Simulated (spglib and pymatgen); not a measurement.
Ce(NiAs)$_{2}$ in I4/mmm

Space group I4/mmm (No. 139); a = 4.0143 Å, b = 4.0143 Å, c = 10.0928 Å, α = 90.00°, β = 90.00°, γ = 90.00°

```tsv
atom	site	symmetry	x	y	z
Ce	2a	4/mmm	0.0000	0.0000	0.0000
Ni	4d	-4m2	0.0000	0.5000	0.2500
As	4e	4mm	0.0000	0.0000	0.3666
```

Q: Expand the sites to the full conventional cell.

A: 10 atoms, in fractional coordinates:

```json
[
 {"atom": "Ce", "x": "0.0000", "y": "0.0000", "z": "0.0000"},
 {"atom": "Ce", "x": "0.5000", "y": "0.5000", "z": "0.5000"},
 {"atom": "Ni", "x": "0.0000", "y": "0.5000", "z": "0.2500"},
 {"atom": "Ni", "x": "0.0000", "y": "0.5000", "z": "0.7500"},
 {"atom": "Ni", "x": "0.5000", "y": "0.0000", "z": "0.2500"},
 {"atom": "Ni", "x": "0.5000", "y": "0.0000", "z": "0.7500"},
 {"atom": "As", "x": "0.0000", "y": "0.0000", "z": "0.3666"},
 {"atom": "As", "x": "0.0000", "y": "0.0000", "z": "0.6334"},
 {"atom": "As", "x": "0.5000", "y": "0.5000", "z": "0.1334"},
 {"atom": "As", "x": "0.5000", "y": "0.5000", "z": "0.8666"}
]
```

Structure: Materials Project mp-21006, relaxed with DFT. Worked out with spglib and pymatgen to 0.01 Å.
